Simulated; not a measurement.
A self-consistent single point of WSi2 (I4/mmm, 3 atoms in the cell) with the unnamed code.

Method of the run: RPBE, PAW files made with PBE (plane waves; the unnamed code).

```xyz
3
Lattice="-1.6445 1.6445 4.0113 1.6445 -1.6445 4.0113 1.6445 1.6445 -4.0113" Properties=species:S:1:pos:R:3 pbc="T T T"
Si     0.0000     0.0000     5.3350
Si     0.0000     0.0000     2.6876
W      0.0000     0.0000     0.0000
```

Reference input (self-consistent single point, DFT, LDA (PW92), plane waves, PAW files made with PBE): basis.ecutwfc = 420 eV; kpoints.mp_grid.grid = 10 10 10; hamiltonian.xc = lda; hamiltonian.pseudopotentials = {kind: paw} (an earlier, softer set of the program's PAW files); scf.occupations.method = cold; scf.occupations.width = 0.272 eV. This run's input differs from it in these lines:

Input for the unnamed code:
```diff
@@ -14,3 +14,3 @@
 hamiltonian:
-  xc: lda
+  xc: rpbe
   pseudopotentials: { paw: { folder: ./paw }, kind: paw }
```

Output (repeated stretches shortened):

```
SCF iter   1: F=—  HF=-11677.699159 eV  |F-HF|=—  |Δ(HF+E_count)|=         —  Δρ=5.07e-2  dr2=1.29e0  ethr=3.10e-3  ⟨swp⟩=5.1  Hψ=8622  notcnv=0
all-band conjugate gradients solve this SCF's bands
preconditioner: auto → Kerker (q_TF=auto, 2.436 Å⁻¹)
SCF iter   2: F=—  HF=-11677.423551 eV  |F-HF|=—  |Δ(HF+E_count)|=   2.76e-1  S|Δr|=    0.00e0  Δρ=2.60e-2  dr2=2.36e-1  ethr=3.10e-3  ⟨swp⟩=2.6  Hψ=3286  notcnv=0
   [... lines left out ...]
SCF iter   5: F=—  HF=-11677.356556 eV  |F-HF|=—  |Δ(HF+E_count)|=   4.27e-6  S|Δr|=    0.00e0  Δρ=7.80e-5  dr2=2.15e-6  ethr=3.92e-7  ⟨swp⟩=2.2  Hψ=2394  notcnv=0
SCF iter   6: F=—  HF=-11677.356556 eV  |F-HF|=—  |Δ(HF+E_count)|=   4.44e-7  S|Δr|=    0.00e0  Δρ=1.82e-5  dr2=1.27e-7  ethr=4.55e-10  ⟨swp⟩=6.6  Hψ=7895  notcnv=0
SCF iter   7: F=-11677.356556 eV  HF=-11677.356556 eV  |F-HF|=2.54e-9  |Δ(HF+E_count)|=   3.04e-8  S|Δr|=    0.00e0  Δρ=2.75e-6  dr2=5.05e-9  ethr=4.55e-10  ⟨swp⟩=4.0  Hψ=4863  notcnv=0
SCF 1 converged in 7 iterations: F = -11677.356556 eV  dr2 = 5.05e-9
Stability not checked (fill_not_monotonic)
Free energy (F): -11677.356556 eV
Internal energy: -11677.363485 eV  (E = F + TS)
E sigma→0 (E₀):  -11677.358866 eV
Entropy (-TS):   0.006929 eV (2.310 meV/atom)
Fermi energy:    15.417415 eV
--- Forces (eV/Å), atoms counted from 1 ---
  atom   1  Si    -0.00000000    -0.00000000    -0.03868777
  atom   2  Si     0.00000000     0.00000000     0.03868777
  atom   3  W     -0.00000000     0.00000000    -0.00000000
--- Stress (GPa, compression-positive) ---
       -8.006256      -0.000000       0.000000
       -0.000000      -8.006256       0.000000
        0.000000      -0.000000      -9.480928
  P = ⅓ Tr σ = -8.4978 GPa (-84.978 kbar)
  The stress holds the Pulay correction. Without it, at fixed plane waves, as pw.x and ABINIT print it: P = -8.5388 GPa
```

The run converged in 7 iterations. Against the reference run the pressure goes from -18.72 to -8.50 GPa and the largest force goes from 0.190 to 0.039 eV/Å.

The starting cell has typed, rounded lattice constants, without a prior relaxation at this level. Its lattice was rescaled by a random factor within 2.5 % of one. Spin polarisation is off. With a pressure of about -8 GPa the cell is away from its equilibrium volume at this level. The unnamed code's pressure includes its estimate of the finite-basis (Pulay) stress.
